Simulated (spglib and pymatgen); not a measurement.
# Zr3Al3C5: one structure

```yaml
crystal:
  lattice:
    - [3.34749, 0.00000, 0.00000]
    - [-1.67374, 2.89901, 0.00000]
    - [0.00000, 0.00000, 27.62244]
  atoms:
    - { symbol: Zr, position: [0.66667, 0.33333, 0.40442] }
    - { symbol: Zr, position: [0.33333, 0.66667, 0.59558] }
    - { symbol: Zr, position: [0.33333, 0.66667, 0.90442] }
    - { symbol: Zr, position: [0.66667, 0.33333, 0.09558] }
    - { symbol: Zr, position: [0.00000, 0.00000, 0.50000] }
    - { symbol: Zr, position: [0.00000, 0.00000, 0.00000] }
    - { symbol: Al, position: [0.00000, 0.00000, 0.75000] }
    - { symbol: Al, position: [0.00000, 0.00000, 0.25000] }
    - { symbol: Al, position: [0.33333, 0.66667, 0.32256] }
    - { symbol: Al, position: [0.66667, 0.33333, 0.67744] }
    - { symbol: Al, position: [0.66667, 0.33333, 0.82256] }
    - { symbol: Al, position: [0.33333, 0.66667, 0.17744] }
    - { symbol: C, position: [0.33333, 0.66667, 0.44978] }
    - { symbol: C, position: [0.66667, 0.33333, 0.55022] }
    - { symbol: C, position: [0.66667, 0.33333, 0.94978] }
    - { symbol: C, position: [0.33333, 0.66667, 0.05022] }
    - { symbol: C, position: [0.00000, 0.00000, 0.84735] }
    - { symbol: C, position: [0.00000, 0.00000, 0.15265] }
    - { symbol: C, position: [0.00000, 0.00000, 0.34735] }
    - { symbol: C, position: [0.00000, 0.00000, 0.65265] }
    - { symbol: C, position: [0.33333, 0.66667, 0.25000] }
    - { symbol: C, position: [0.66667, 0.33333, 0.75000] }
```

### Question
Give the reciprocal lattice vectors (with 2π) and the volume of the Brillouin zone.

### Answer
rows in 1/Å:
```
1.8770  1.0837  0.0000
0.0000  2.1674  0.0000
0.0000  0.0000  0.2275
```

Zone volume 0.9254 Å⁻³.

### Question
How many irreducible k-points remain of a Γ-centred 18×18×2 mesh, with time reversal?

### Answer
74 of 648.

Coordinates from mp-570419 of the Materials Project (computed, not measured). (spglib and pymatgen; tolerance 0.01 Å.)
